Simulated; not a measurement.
# Short convergence ladders for Mo (Im-3m, 1 atom in the cell)

```yaml
crystal:
  lattice:
    - [-1.56713, 1.56713, 1.56713]
    - [1.56713, -1.56713, 1.56713]
    - [1.56713, 1.56713, -1.56713]
  atoms:
    - { symbol: Mo, position: [0.00000, 0.00000, 0.00000] }
```

Base method: LDA (PW92), default PAW files made with PBE (plane waves).

Base settings: basis.ecutwfc = 30.9 Ry; kpoints.mp_grid.grid = 15 15 15; hamiltonian.xc = lda; hamiltonian.pseudopotentials = {kind: paw} (the program's default PAW files); scf.occupations.method = fermi_dirac; scf.occupations.width = 0.0073 Ry.

**The width of Gaussian smearing**

In this ladder: kpoints.mp_grid.grid = 24 24 24; scf.occupations.method = gaussian.

Narrow widths need finer meshes than wide ones, so the last steps can hold mesh noise.

```csv
scf.occupations.width,free energy less the last step's (meV/atom),energy extrapolated to zero width less the last step's (meV/atom)
0.0735 Ry,-173.03,15.58
0.0367 Ry,-40.29,0.53
0.022 Ry,-14.26,-0.36
0.0147 Ry,-6.28,-0.29
0.0073 Ry,-1.31,-0.09
0.0037 Ry,0.00,0.00
```

Widest scf.occupations.width that holds the free energy within 5 meV/atom of the last step, with all finer ones: 0.0073 Ry; the step before is off by 6.3 meV/atom.

Widest scf.occupations.width that holds the energy extrapolated to zero width within 2 meV/atom of the last step, with all finer ones: 0.0367 Ry; the step before is off by 16 meV/atom.

The extrapolation to zero width removes most of the smearing's effect on the energy.

**The width of cold smearing**

In this ladder: kpoints.mp_grid.grid = 24 24 24; scf.occupations.method = cold.

Narrow widths need finer meshes than wide ones, so the last steps can hold mesh noise.

| scf.occupations.width | free energy less the last step's (meV/atom) |
|---|---|
| 0.0367 Ry | -4.07 |
| 0.022 Ry | -2.38 |
| 0.0147 Ry | -1.36 |
| 0.0073 Ry | -0.29 |
| 0.0037 Ry | 0.00 |

Widest scf.occupations.width that holds the free energy within 2 meV/atom of the last step, with all finer ones: 0.0147 Ry; the step before is off by 2.4 meV/atom.

On the base run: the starting cell has typed, rounded lattice constants, without a prior relaxation at this level. Its lattice was rescaled by up to half a per cent. Spin polarisation is off. In the base run, with a pressure of about -6 GPa the cell is away from its equilibrium volume at this level.

Keys are those of the program.
